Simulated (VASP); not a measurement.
# CrTe2: structure and properties in VASP, part 2 of 2

What structure does CrTe2 take at this level, and what are its properties? The start is a computed cell from the Materials Project.

VASP 6.6.1, plane waves and PAW; the level of theory is named at each step.

Still holding for the runs below: The magnetic order is the lowest of the few collinear ones that converged above; longer or canted patterns were not tried. The cell is doubled for it, so bands and modes from the zone boundary of the chemical cell fold onto Γ and the labels are those of the larger cell.

So far. Step 8 (Second relaxation): It ends with a largest force of 0.002 eV/Å and a pressure of 0.00 GPa. The volume moved by only 0.12 %, so the volume is settled. Step 9 (Single point with fields (PBEsol + D3(BJ) + U)): In this run the pressure is 0.04 GPa, small enough to go on. The relaxed cell has a = 3.847, c = 5.615 Å (conventional setting).

### Step 10. Bands along the symmetry lines (PBEsol + D3(BJ) + U)

The mesh alone shows little of the dispersion and can miss band extrema, so KPOINTS_OPT adds a path through the symmetry points after the self-consistent cycle.

Input file INCAR:

```
SYSTEM = CrTe2
PREC = Accurate
ENCUT = 400
EDIFF = 1E-06
NELM = 100
ISMEAR = 0
SIGMA = 0.05
LREAL = .FALSE.
ALGO = Normal
GGA = PS
IVDW = 12
NBANDS = 43
ISPIN = 2
MAGMOM = 3.555 -3.555 -0.226 0.226 -0.226 0.226
LDAU = .TRUE.
LDAUTYPE = 2
LDAUL = 2 -1
LDAUU = 4 0
LDAUJ = 0 0
LDAUPRINT = 1
LASPH = .TRUE.
LMAXMIX = 4
LORBIT = 11
LWAVE = .FALSE.
LCHARG = .FALSE.
KPAR = 8
```

Input file POSCAR:

```
CrTe2
1.0
    3.8474752635      0.0000000000      0.0000000000
   -1.9237376318      3.3320113187      0.0000000000
    0.0000000000      0.0000000000     11.2292392078
Cr Te
2 4
Direct
    0.0000000000      0.0000000000      0.2500000000
    0.0000000000      0.0000000000      0.7500000000
    0.3333333300      0.6666666700      0.1123080969
    0.3333333300      0.6666666700      0.6123080969
    0.6666666700      0.3333333300      0.3876919031
    0.6666666700      0.3333333300      0.8876919031
```

Input file KPOINTS:

```
Automatic mesh
0
Gamma
8 8 3
0 0 0
```

Input file KPOINTS_OPT:

```
Line mode
16
Line-mode
Reciprocal
  0.00000000   0.00000000   0.00000000 GAMMA
  0.50000000   0.00000000   0.00000000 M

  0.50000000   0.00000000   0.00000000 M
  0.33333333   0.33333333   0.00000000 K

  0.33333333   0.33333333   0.00000000 K
  0.00000000   0.00000000   0.00000000 GAMMA

  0.00000000   0.00000000   0.00000000 GAMMA
  0.00000000   0.00000000   0.50000000 A

  0.00000000   0.00000000   0.50000000 A
  0.50000000   0.00000000   0.50000000 L

  0.50000000   0.00000000   0.50000000 L
  0.33333333   0.33333333   0.50000000 H

  0.33333333   0.33333333   0.50000000 H
  0.00000000   0.00000000   0.50000000 A

  0.50000000   0.00000000   0.50000000 L
  0.50000000   0.00000000   0.00000000 M

  0.33333333   0.33333333   0.00000000 K
  0.33333333   0.33333333   0.50000000 H
```

Potentials, in the order of the species: Cr_pv and Te (PBE family, release 64).

Started as:

```bash
$ mpirun -np 8 vasp_std
```

The job ended after 3.1 min (8 MPI ranks of Intel Xeon Platinum 8259CL at 2.50GHz (Skylake/Cascade Lake), shared host; peak memory 4 GiB).

Spin-orbit coupling is off here; with elements this heavy it splits and shifts levels by tenths of an eV or more.

Numbers from this step:

- bands: 43
- pressure: 0.03709 GPa

Both spin channels agree. The electronic bands at the labelled points (eV, zero at the Fermi level; # counts the bands kept):

| point | #12 | #13 | #14 | #15 | #16 | #17 | #18 | #19 |
| --- | --- | --- | --- | --- | --- | --- | --- | --- |
| Γ | 0.25 | 1.05 | 1.05 | 2.25 | 2.25 | 2.27 | 3.17 | 3.17 |
| 0.53 of the way | -0.61 | -0.53 | -0.04 | 0.23 | 1.65 | 2.10 | 2.56 | 3.98 |
| M | -1.35 | -1.20 | -0.69 | -0.10 | 1.61 | 1.94 | 2.08 | 4.08 |
| 0.53 of the way | -1.71 | -1.39 | -0.79 | -0.46 | 1.79 | 1.81 | 3.07 | 3.76 |
| K | -1.22 | -1.22 | -1.20 | -1.20 | 1.79 | 1.79 | 3.12 | 4.06 |
| 0.53 of the way | -1.16 | -0.28 | -0.16 | 0.77 | 1.54 | 1.72 | 3.33 | 3.61 |
| Γ | 0.25 | 1.05 | 1.05 | 2.25 | 2.25 | 2.27 | 3.17 | 3.17 |
| 0.47 of the way | 0.33 | 0.94 | 0.94 | 1.88 | 2.32 | 2.32 | 3.16 | 3.16 |
| A | 0.74 | 0.75 | 0.75 | 0.91 | 2.40 | 2.40 | 3.15 | 3.15 |
| 0.47 of the way | -0.76 | -0.39 | 0.39 | 0.95 | 1.85 | 2.01 | 2.72 | 3.94 |
| L | -1.33 | -0.84 | -0.63 | -0.56 | 1.72 | 2.01 | 2.08 | 3.86 |
| 0.53 of the way | -1.52 | -1.18 | -1.04 | -0.33 | 1.44 | 1.57 | 3.21 | 3.78 |
| H | -1.95 | -1.95 | -0.57 | -0.57 | 1.45 | 1.45 | 3.43 | 4.10 |
| 0.53 of the way | -0.70 | -0.63 | -0.14 | 0.37 | 1.87 | 2.16 | 3.30 | 3.58 |
| A | 0.74 | 0.75 | 0.75 | 0.91 | 2.40 | 2.40 | 3.15 | 3.15 |
| jump to L | -1.33 | -0.84 | -0.63 | -0.56 | 1.72 | 2.01 | 2.08 | 3.86 |
| 0.53 of the way | -1.25 | -1.18 | -0.66 | -0.27 | 1.67 | 1.97 | 2.09 | 4.00 |
| M | -1.35 | -1.20 | -0.69 | -0.10 | 1.61 | 1.94 | 2.08 | 4.08 |
| jump to K | -1.22 | -1.22 | -1.20 | -1.20 | 1.79 | 1.79 | 3.12 | 4.06 |
| 0.47 of the way | -1.60 | -1.60 | -0.82 | -0.82 | 1.64 | 1.64 | 3.26 | 4.08 |
| H | -1.95 | -1.95 | -0.57 | -0.57 | 1.45 | 1.45 | 3.43 | 4.10 |

Of the projections kept (Cr, Te), the largest for each band there; the rest of the weight can lie on other orbitals:

| point | #12 | #13 | #14 | #15 | #16 | #17 | #18 | #19 |
| --- | --- | --- | --- | --- | --- | --- | --- | --- |
| Γ | Te 0.96 | Te 0.93 | Te 0.93 | Te 0.53 | Te 0.53 | Te 0.97 | Cr 0.93 | Cr 0.93 |
| M | Cr 0.51 | Te 0.62 | Te 0.87 | Te 0.90 | Cr 0.68 | Cr 0.55 | Cr 0.80 | Cr 0.96 |
| K | Cr 0.67 | Cr 0.67 | Cr 0.63 | Cr 0.63 | Cr 0.57 | Cr 0.57 | Cr 0.83 | Cr 0.91 |
| Γ | Te 0.96 | Te 0.93 | Te 0.93 | Te 0.53 | Te 0.53 | Te 0.97 | Cr 0.93 | Cr 0.93 |
| A | Te 0.88 | Te 0.91 | Te 0.91 | Te 0.87 | Te 0.59 | Te 0.59 | Cr 0.94 | Cr 0.94 |
| L | Te 0.74 | Te 0.54 | Te 0.72 | Te 0.78 | Cr 0.62 | Te 0.52 | Cr 0.79 | Cr 0.89 |

There is no gap at this level.

### Step 11. Density of states (PBEsol + D3(BJ) + U)

A density of states needs more k-points than a total energy; ISMEAR = -5 takes tetrahedra, and LORBIT projects the states on the PAW spheres. The mesh is finer than in the run before.

Edit INCAR of step 10 so:

```diff
@@ -5,3 +5,3 @@
 NELM = 100
-ISMEAR = 0
+ISMEAR = -5
 SIGMA = 0.05
@@ -26 +26,2 @@
 KPAR = 8
+NEDOS = 2001
```

POSCAR is that of step 10.

Input file KPOINTS:

```
Automatic mesh
0
Gamma
12 12 4
0 0 0
```

Started as:

```bash
$ mpirun -np 8 vasp_std
```

It took 2 min on 8 MPI ranks; peak memory 4.5 GiB.

With tetrahedra the forces and stress of a metal are not exact derivatives of the energy.

Numbers from this step:

| Quantity | Value |
| --- | --- |
| SCF cycles | 18 |
| irreducible k-points | 69 |
| free energy (TOTEN) | -33.18 eV |
| Fermi energy | 7.344 eV |
| pressure | 0.04412 GPa |
| DOS at the Fermi level | 2.879 states/eV/cell |

The density of states has structure finer than the step of the table below, so its rows give means over 0.5 eV, whole bins alone (the curve runs from -12.0 to 2.02 eV). Peaks (eV: height): total -2.94: 8.69, -2.40: 8.31, -2.13: 10.8, 1.66: 8.44; Cr d -2.67: 3.78, -2.13: 6.00, 1.66: 3.53; Te p -4.66: 2.38, -1.32: 2.53, 1.66: 2.09, 1.83: 2.37; Cr p -1.68: 0.131, -1.32: 0.155, -0.69: 0.158, -0.33: 0.163; Te s -10.88: 3.08, -10.34: 5.26.

States under -12.0 eV and over 2.0 eV are left out; both spin channels agree and are summed. Density of states against energy, zero at the Fermi level; means over each step; values in states/eV/cell:

| energy (eV) | total | Cr d | Te p | Cr p | Te s | Cr s | Te d |
| --- | --- | --- | --- | --- | --- | --- | --- |
| -11.5 | 2.19 | 0.0107 | 0.0206 | 0.0173 | 1.34 | 0.0319 | 0 |
| -11.0 | 3.98 | 0.0361 | 0.0322 | 0.0349 | 2.55 | 0.0378 | 0.00267 |
| -10.5 | 5.15 | 0.0821 | 0.0387 | 0.0502 | 3.46 | 0.0348 | 0.00258 |
| -10.0 | 2.27 | 0.0484 | 0.0134 | 0.0214 | 1.57 | 0.00530 | 6.2e-4 |
| -9.5 | 0 | 0 | 0 | 0 | 0 | 0 | 0 |
| -9.0 | 0 | 0 | 0 | 0 | 0 | 0 | 0 |
| -8.5 | 0 | 0 | 0 | 0 | 0 | 0 | 0 |
| -8.0 | 0 | 0 | 0 | 0 | 0 | 0 | 0 |
| -7.5 | 0 | 0 | 0 | 0 | 0 | 0 | 0 |
| -7.0 | 0 | 0 | 0 | 0 | 0 | 0 | 0 |
| -6.5 | 0 | 0 | 0 | 0 | 0 | 0 | 0 |
| -6.0 | 0 | 0 | 0 | 0 | 0 | 0 | 0 |
| -5.5 | 0.527 | 0.0487 | 0.151 | 0.00278 | 0.00638 | 0.0356 | 0.00100 |
| -5.0 | 3.60 | 0.292 | 1.09 | 0.0482 | 0.0539 | 0.167 | 0.00892 |
| -4.5 | 4.94 | 0.516 | 1.52 | 0.0810 | 0.0991 | 0.139 | 0.0139 |
| -4.0 | 3.34 | 0.522 | 1.01 | 0.0431 | 0.0860 | 0.0806 | 0.0126 |
| -3.5 | 3.37 | 0.676 | 0.970 | 0.0453 | 0.0738 | 0.0919 | 0.0192 |
| -3.0 | 7.14 | 2.89 | 1.53 | 0.0967 | 0.0800 | 0.0950 | 0.0489 |
| -2.5 | 7.65 | 3.54 | 1.58 | 0.102 | 0.0570 | 0.0631 | 0.0505 |
| -2.0 | 7.85 | 3.89 | 1.55 | 0.105 | 0.0791 | 0.107 | 0.0441 |
| -1.5 | 6.06 | 1.75 | 1.90 | 0.123 | 0.0792 | 0.0652 | 0.0481 |
| -1.0 | 5.58 | 1.30 | 1.96 | 0.123 | 0.102 | 0.0510 | 0.0503 |
| -0.5 | 4.13 | 0.774 | 1.57 | 0.141 | 0.0788 | 0.0242 | 0.0399 |
| 0.0 | 3.03 | 0.458 | 1.25 | 0.114 | 0.0604 | 0.0133 | 0.0295 |
| 0.5 | 1.78 | 0.229 | 0.797 | 0.0693 | 0.0311 | 0.00513 | 0.0185 |
| 1.0 | 0.719 | 0.0777 | 0.342 | 0.0241 | 0.0161 | 0.00146 | 0.00709 |
| 1.5 | 3.59 | 1.43 | 0.937 | 0.0207 | 0.0802 | 0.0301 | 0.0693 |

The finer mesh and the other smearing move the Fermi level by +0.00 eV from the 8×8×3 run, a small shift, which tests the Fermi level alone. Of the states within 0.3 eV of the Fermi level, the largest shares in the PAW spheres are Te p 41 % and Cr d 15 %. The rest lies in smaller channels or between the spheres.

### Step 12. Optical spectrum (PBEsol + D3(BJ) + U)

LOPTICS sums transitions from filled to empty bands. NBANDS is raised for it.

Edit INCAR of step 11 so:

```diff
@@ -5,3 +5,3 @@
 NELM = 100
-ISMEAR = -5
+ISMEAR = 0
 SIGMA = 0.05
@@ -11,3 +11,3 @@
 IVDW = 12
-NBANDS = 43
+NBANDS = 72
 ISPIN = 2
@@ -26,2 +26,4 @@
 KPAR = 8
-NEDOS = 2001
+LOPTICS = .TRUE.
+NEDOS = 1500
+CSHIFT = 0.1
```

POSCAR is that of step 11.

KPOINTS is that of step 11.

Started as:

```bash
$ mpirun -np 8 vasp_std
```

Elapsed: 3.4 min, on 8 MPI ranks; peak memory 11 GiB; 27 min of CPU time.

These are independent-particle spectra without excitons or local fields, and fine structure depends on the mesh and on CSHIFT. The intraband (Drude) part is not in this spectrum.

Numbers from this step:

* SCF cycles: 19
* bands: 72
* free energy (TOTEN): -33.19 eV
* energy at zero smearing: -33.18 eV
* Fermi energy: 7.386 eV
* pressure: 0.01142 GPa

The imaginary dielectric function has structure finer than the step of the table below, so its rows give means over 1 eV, whole bins alone (the curve runs from 0 to 25.0 eV). Peaks (eV: height): xx 0.1: 119; zz 0.9: 41.8, 1.7: 30.2.

Imaginary dielectric function against photon energy; means over each step:

| photon energy (eV) | xx | zz |
| --- | --- | --- |
| 1 | 24.5 | 34.9 |
| 2 | 14.6 | 24.4 |
| 3 | 9.26 | 12.0 |
| 4 | 8.29 | 8.14 |
| 5 | 6.79 | 8.23 |
| 6 | 6.43 | 5.71 |
| 7 | 5.69 | 4.82 |
| 8 | 5.30 | 4.74 |
| 9 | 3.97 | 3.73 |
| 10 | 2.68 | 2.34 |
| 11 | 1.89 | 1.70 |
| 12 | 1.50 | 1.43 |
| 13 | 1.14 | 1.14 |
| 14 | 0.803 | 0.808 |
| 15 | 0.607 | 0.601 |
| 16 | 0.467 | 0.474 |
| 17 | 0.364 | 0.370 |
| 18 | 0.295 | 0.290 |
| 19 | 0.241 | 0.250 |
| 20 | 0.203 | 0.203 |
| 21 | 0.168 | 0.155 |
| 22 | 0.109 | 0.103 |
| 23 | 0.0587 | 0.0609 |
| 24 | 0.0345 | 0.0328 |

Real dielectric function against photon energy:

| photon energy (eV) | xx | zz |
| --- | --- | --- |
| 0 | 207 | 81.9 |
| 1 | 3.71 | 16.0 |
| 2 | 7.32 | 1.74 |
| 3 | 2.59 | -4.45 |
| 4 | 0.387 | 1.10 |
| 5 | 1.76 | -1.86 |
| 6 | 0.0505 | -1.76 |
| 7 | -0.386 | -1.06 |
| 8 | -1.02 | -1.55 |
| 9 | -1.87 | -2.49 |
| 10 | -2.08 | -2.11 |
| 11 | -1.55 | -1.47 |
| 12 | -1.19 | -1.08 |
| 13 | -1.09 | -1.05 |
| 14 | -0.867 | -0.814 |
| 15 | -0.570 | -0.592 |
| 16 | -0.380 | -0.395 |
| 17 | -0.208 | -0.261 |
| 18 | -0.0788 | -0.102 |
| 19 | 0.0358 | 0.00727 |
| 20 | 0.130 | 0.0946 |
| 21 | 0.194 | 0.165 |
| 22 | 0.238 | 0.233 |
| 23 | 0.333 | 0.311 |
| 24 | 0.408 | 0.394 |

### Step 13. Vibrations at Γ (PBEsol + D3(BJ) + U)

Zone-centre modes test whether the atoms sit at a minimum within this cell. IBRION = 6 takes the force constants from differences of forces between displaced cells, so the forces must be tight.

Edit INCAR of step 12 so:

```diff
@@ -3,6 +3,6 @@
 ENCUT = 400
-EDIFF = 1E-06
+EDIFF = 1E-08
 NELM = 100
-ISMEAR = 0
-SIGMA = 0.05
+ISMEAR = 1
+SIGMA = 0.2
 LREAL = .FALSE.
@@ -11,3 +11,3 @@
 IVDW = 12
-NBANDS = 72
+NBANDS = 33
 ISPIN = 2
@@ -26,4 +26,6 @@
 KPAR = 8
-LOPTICS = .TRUE.
-NEDOS = 1500
-CSHIFT = 0.1
+IBRION = 6
+NFREE = 2
+POTIM = 0.015
+ISIF = 2
+NSW = 1
```

POSCAR is that of step 12.

Input file KPOINTS:

```
Automatic mesh
0
Gamma
9 9 3
0 0 0
```

Started as:

```bash
$ mpirun -np 8 vasp_std
```

The job ended after 8.1 min (8 MPI ranks; peak memory 8.6 GiB; 65 min of CPU time).

The last energy, forces, stress and levels in OUTCAR belong to the last displaced cell, not to the cell of POSCAR. A U on the itinerant d states of such a compound is hard to justify; it moves the bands at the Fermi level.

This step gave:

* bands: 33
* irreducible k-points: 31
* pressure of the cell: 0.008915 GPa
* largest force of the cell: 0.03876 eV/Å

Modes at Γ, with each element's share of the kinetic energy:

| mode | frequency (cm⁻¹) | Cr % | Te % |
| --- | --- | --- | --- |
| 1 | -0.3 | 17 | 83 |
| 2 | -0.1 | 17 | 83 |
| 3 | -0.1 | 17 | 83 |
| 4 | 39.2 | 15 | 85 |
| 5 | 39.2 | 15 | 85 |
| 6 | 82.4 | 14 | 86 |
| 7 | 91.7 | 0 | 100 |
| 8 | 91.7 | 0 | 100 |
| 9 | 96.6 | 0 | 100 |
| 10 | 96.6 | 0 | 100 |
| 11 | 108.9 | 0 | 100 |
| 12 | 124.6 | 0 | 100 |
| 13 | 222.0 | 85 | 15 |
| 14 | 222.0 | 85 | 15 |
| 15 | 227.7 | 83 | 17 |
| 16 | 227.7 | 83 | 17 |
| 17 | 230.1 | 86 | 14 |
| 18 | 239.8 | 83 | 17 |

Displacements in mode 5 (39.2 cm⁻¹), the largest set to 1:
```
Cr1 -0.28  0.95  0.00
Cr2  0.28 -0.95  0.00
Te3 -0.30  1.00  0.00
Te4  0.30 -1.00  0.00
Te5 -0.30  1.00  0.00
Te6  0.30 -1.00  0.00
```

Displacements in mode 18 (239.8 cm⁻¹), the largest set to 1:
```
Cr1  0.00  0.00  1.00
Cr2  0.00  0.00  1.00
Te3  0.00  0.00 -0.20
Te4  0.00  0.00 -0.20
Te5  0.00  0.00 -0.20
Te6  0.00  0.00 -0.20
```

The three acoustic modes lie within 0.3 cm⁻¹ of zero, and all others are real.

### Step 14. What came out

```yaml
relaxed_volume: 23.99 Å³/atom
relaxed_conventional_cell_a_b_c: 3.847, 3.847, 5.615 Å; angles 90.0, 90.0, 120.0°
space_group_after_relaxing_within_0p02_a: P-3m1 (No. 164)
moment_of_the_cell_12x12x4_mesh: 0 μB
largest_site_moment_12x12x4_mesh: 3.55 μB on Cr1
band_gap: none, a metal
dos_at_the_fermi_level_cell_of_6_atoms: 2.88 states/eV/cell
highest_zone_centre_mode: 240 cm⁻¹
```

With PBEsol + D3(BJ) + U, CrTe2 relaxes to 23.99 Å³/atom in space group P-3m1, comes out as a metal and keeps moments of up to 3.55 μB (12×12×4 mesh). Bands along the symmetry lines (PBEsol + D3(BJ) + U): Of the bands kept, 6 cross the Fermi level on this path. Vibrations at Γ (PBEsol + D3(BJ) + U): The highest mode in this list at Γ, 239.8 cm⁻¹, is mostly motion of Cr (83 % of the kinetic energy). Spin-orbit coupling is left out, and with elements this heavy it would split and shift bands near the Fermi level. The k-sampling is coarse for a metal, so the Fermi level, moments, pressures and the shape of the cell carry errors. Only a few collinear orders were tried, on the cell as listed. Modes at Γ alone can't show that the crystal is stable at other wave vectors. In such a metal, moments, volume and the states at the Fermi level hinge on the chosen U. No search among competing phases was made, and a listed structure need not be the one stable at ambient conditions. All values are for a static lattice at zero temperature.

[Lines on the potential files, build, host, timing and source positions are cut from VASP's logs without a mark.]

[Logs are printed without paths, hosts, clocks, repeated set-up lines and the standing remarks that a program may print on its own settings, such as how far it seeks lower states.]

[Hosts, paths, dates, database ids (printed as entryN), source tags and the programs' standing remarks are cut or masked in the printed files.]

[A measured line is paired with the nearest computed mode of its activity, which favours agreement.]

[In band tables of VASP the shares of atoms and orbitals are scaled to a sum of 1 inside the atoms' spheres.]
